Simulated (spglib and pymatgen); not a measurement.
**MgZr2: one structure**

```cif
data_Mg3Zr6
_chemical_formula_sum 'Mg3 Zr6'
_space_group_name_H-M_alt 'R-3m :H'
_space_group_IT_number 166
_space_group_name_Hall '-R 3 2"'
_cell_length_a 3.23305
_cell_length_b 3.23305
_cell_length_c 23.32954
_cell_angle_alpha 90.000
_cell_angle_beta 90.000
_cell_angle_gamma 120.000
loop_
_atom_site_label
_atom_site_type_symbol
_atom_site_symmetry_multiplicity
_atom_site_Wyckoff_symbol
_atom_site_fract_x
_atom_site_fract_y
_atom_site_fract_z
_atom_site_occupancy
Mg1 Mg 3 a 0.00000 0.00000 0.00000 1
Zr1 Zr 6 c 0.00000 0.00000 0.21943 1
```

Problem. List the strongest reflections for neutron radiation (λ = 1.5401 Å).

Solution. Simulated powder pattern, neutron, λ = 1.5401 Å (kinematic, ideal powder, no thermal factors, coherent scattering alone; the 30 strongest lines at most, above 1 %, up to 2θ = 90°):

| 2θ (°) | d (Å) | I/Imax (%) | hkl |
|---|---|---|---|
| 11.37 | 7.777 | 6.7 | (0003) |
| 32.16 | 2.780 | 30 | (1 0 -1 1) |
| 32.86 | 2.723 | 27 | (0 1 -1 2) |
| 34.56 | 2.592 | 50 | (0009) |
| 35.53 | 2.524 | 92 | (1 0 -1 4) |
| 37.42 | 2.401 | 100 | (0 1 -1 5) |
| 42.10 | 2.144 | 20 | (1 0 -1 7) |
| 44.82 | 2.020 | 8.5 | (0 1 -1 8) |
| 46.67 | 1.944 | 1.4 | (0 0 0 12) |
| 50.89 | 1.792 | 21 | (1 0 -1 10) |
| 54.19 | 1.691 | 8.6 | (0 1 -1 11) |
| 56.90 | 1.617 | 65 | (1 1 -2 0) |
| 58.23 | 1.583 | 1.9 | (1 1 -2 3) |
| 61.28 | 1.511 | 29 | (1 0 -1 13) |
| 65.06 | 1.432 | 45 | (0 1 -1 14) |
| 66.88 | 1.397 | 8.6 | (0 2 -2 1) |
| 67.28 | 1.390 | 8.1 | (2 0 -2 2) |
| 68.31 | 1.372 | 97 | (1 1 -2 9) |
| 68.90 | 1.361 | 31 | (0 2 -2 4) |
| 70.10 | 1.341 | 36 | (2 0 -2 5) |
| 72.90 | 1.296 | 14 | (0 0 0 18) |
| 73.09 | 1.293 | 9.3 | (1 0 -1 16) |
| 73.26 | 1.291 | 8.6 | (0 2 -2 7) |
| 75.20 | 1.262 | 3.9 | (2 0 -2 8) |
| 76.56 | 1.243 | 3.9 | (1 1 -2 12) |
| 77.35 | 1.232 | 1.4 | (0 1 -1 17) |
| 79.81 | 1.200 | 11 | (0 2 -2 10) |
| 82.46 | 1.168 | 4.8 | (2 0 -2 11) |
| 86.44 | 1.124 | 15 | (1 0 -1 19) |
| 88.47 | 1.104 | 19 | (0 2 -2 13) |

Coordinates from mp-1061732 of the Materials Project (computed, not measured). By spglib and pymatgen, symprec 0.01 Å.
